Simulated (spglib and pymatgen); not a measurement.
Given:

```
CELL_PARAMETERS angstrom
     10.38572     0.00000     0.00000
     -5.19286     8.99430     0.00000
      0.00000     0.00000     7.07828
ATOMIC_POSITIONS crystal
  Y  0.53560 0.07119 0.98217
  Y  0.46440 0.53560 0.48217
  Y  0.92881 0.46440 0.98217
  Y  0.46440 0.92881 0.48217
  Y  0.53560 0.46440 0.98217
  Y  0.07119 0.53560 0.48217
  Y  0.17711 0.35421 0.77523
  Y  0.82289 0.17711 0.27523
  Y  0.64579 0.82289 0.77523
  Y  0.82289 0.64579 0.27523
  Y  0.17711 0.82289 0.77523
  Y  0.35421 0.17711 0.27523
  Y  0.66667 0.33333 0.59376
  Y  0.33333 0.66667 0.09376
  Y  0.00000 0.00000 0.99606
  Y  0.00000 0.00000 0.49606
  In 0.83664 0.67327 0.73436
  In 0.16336 0.83664 0.23436
  In 0.32673 0.16336 0.73436
  In 0.16336 0.32673 0.23436
  In 0.83664 0.16336 0.73436
  In 0.67327 0.83664 0.23436
  Co 0.66667 0.33333 0.20719
  Co 0.33333 0.66667 0.70719
```

### Question
Find the space group, the conventional cell and the occupied Wyckoff positions.

### Answer
Hexagonal, point group 6mm, Pearson symbol hP24; the primitive cell holds 24 atoms. Sites, in one of the equivalent choices of origin:

Space group P6₃mc (No. 186); a = b = 10.3857 Å, c = 7.0783 Å, α = β = 90.00°, γ = 120.00°

```tsv
atom	site	symmetry	x	y	z
Y	6c	.m.	0.0712	0.5356	0.4822
Y	6c	.m.	0.3542	0.1771	0.2752
Y	2b	3m.	0.3333	0.6667	0.0938
Y	2a	3m.	0.0000	0.0000	0.4961
In	6c	.m.	0.1634	0.3267	0.2344
Co	2b	3m.	0.6667	0.3333	0.2072
```

Structure: Materials Project mp-1192970, relaxed with DFT. Worked out with spglib and pymatgen to 0.01 Å.
